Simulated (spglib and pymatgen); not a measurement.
## Dy(Fe$_{2}$Si)$_{2}$ in P4₂/mnm

```cif
data_Dy2Fe8Si4
_chemical_formula_sum 'Dy2 Fe8 Si4'
_space_group_name_H-M_alt 'P42/mnm'
_space_group_IT_number 136
_space_group_name_Hall '-P 4n 2n'
_cell_length_a 7.09549
_cell_length_b 7.09549
_cell_length_c 3.74345
_cell_angle_alpha 90.000
_cell_angle_beta 90.000
_cell_angle_gamma 90.000
loop_
_atom_site_label
_atom_site_type_symbol
_atom_site_symmetry_multiplicity
_atom_site_Wyckoff_symbol
_atom_site_fract_x
_atom_site_fract_y
_atom_site_fract_z
_atom_site_occupancy
Dy1 Dy 2 a 0.00000 0.00000 0.00000 1
Fe1 Fe 8 i 0.14674 0.58512 0.00000 1
Si1 Si 4 f 0.28080 0.28080 0.00000 1
```

Q: Decompose the zone-centre vibrations into irreducible representations and say which are IR or Raman active.

A: Point group 4/mmm, 14 atoms in the primitive cell, 42 modes. Γ = 3A1g + 3A2g + 3B1g + 3B2g + 3Eg + A1u + 3A2u + 3B1u + B2u + 8Eu. Acoustic: A2u + Eu. IR active: 2A2u + 7Eu. Raman active: 3A1g + 3B1g + 3B2g + 3Eg. Silent: 3A2g + A1u + 3B1u + B2u. (Labels as in phonopy's character tables, standard setting.)

Q: Which tensor components does the point group allow?

A: 
* **Point group**: 4/mmm
* **Centre of inversion**: yes
* **Chiral (Sohncke) group**: no
* **Spontaneous polarisation**: forbidden
* **Dielectric tensor**: 2 independent; non-zero ε11, ε22, ε33
* **Piezoelectric tensor**: all zero
* **Elastic tensor**: 6 independent; non-zero C11, C12, C13, C22, C23, C33, C44, C55, C66

(Cartesian frame: a along x, b in the xy plane; Voigt indices.)

The structure is the DFT-relaxed one (GGA, GGA+U or r2SCAN) of Materials Project entry mp-1104283. Worked out with spglib and pymatgen to 0.01 Å.
